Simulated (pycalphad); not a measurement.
An equivalent pycalphad script:

```python
from pycalphad import Database, equilibrium, calculate, variables as v
import numpy as np
db = Database('COST507.tdb')
comps = ['AL', 'ZR', 'VA']
phases = ['AL2ZR', 'AL2ZR3', 'AL3ZR', 'AL3ZR2', 'AL3ZR5', 'AL4ZR5', 'ALZR', 'ALZR2', 'ALZR3', 'BCC_A2', 'FCC_A1', 'HCP_A3', 'LIQUID', 'OMEGA']
eq = equilibrium(db, comps, phases, {v.X('ZR'): 0.0847, v.T: np.arange(1850, 499, -50), v.P: 101325, v.N: 1}, output=['HM', 'SM'])
```

CALPHAD calculation (pycalphad, COST 507 light-alloy database (1999)), 1 atm. The data set is of 1999 and partly superseded. Phase fractions are per mole of atoms. Kinetics are ignored, which matters at the lower temperatures.

Results at three of the temperatures:

```
T = 1800.00 K, P = 101325 Pa, N = 1 mol of atoms
G = -118939 J/mol, H = 47843 J/mol, S = 92.66 J/(mol K)  (SER reference)
chemical potentials (J/mol): Al -111115, Zr -203486
phase             fraction      x(Al)      x(Zr)
LIQUID              1.0000     0.9153     0.0847
```

```
T = 1550.00 K, P = 101325 Pa, N = 1 mol of atoms
G = -96744 J/mol, H = 33845 J/mol, S = 84.25 J/(mol K)  (SER reference)
chemical potentials (J/mol): Al -87736, Zr -194086
phase             fraction      x(Al)      x(Zr)
LIQUID              0.7682     0.9652     0.0348
AL3ZR               0.2318     0.7500     0.2500
```

```
T = 1450.00 K, P = 101325 Pa, N = 1 mol of atoms
G = -88468 J/mol, H = 29436 J/mol, S = 81.31 J/(mol K)  (SER reference)
chemical potentials (J/mol): Al -78873, Zr -192161
phase             fraction      x(Al)      x(Zr)
LIQUID              0.7192     0.9798     0.0202
AL3ZR               0.2808     0.7500     0.2500
```

Changes of the phase set, refined by bisection:

```json
[
 {"T (K)": "1724.7", "phases above": "liquid", "phases below": "AL3ZR + liquid"},
 {"T (K)": "933.8", "phases above": "AL3ZR + liquid", "phases below": "AL3ZR + fcc"}
]
```

Database names, with the compositions (at.%) that they take in these runs: AL3ZR: Al 75 Zr 25.
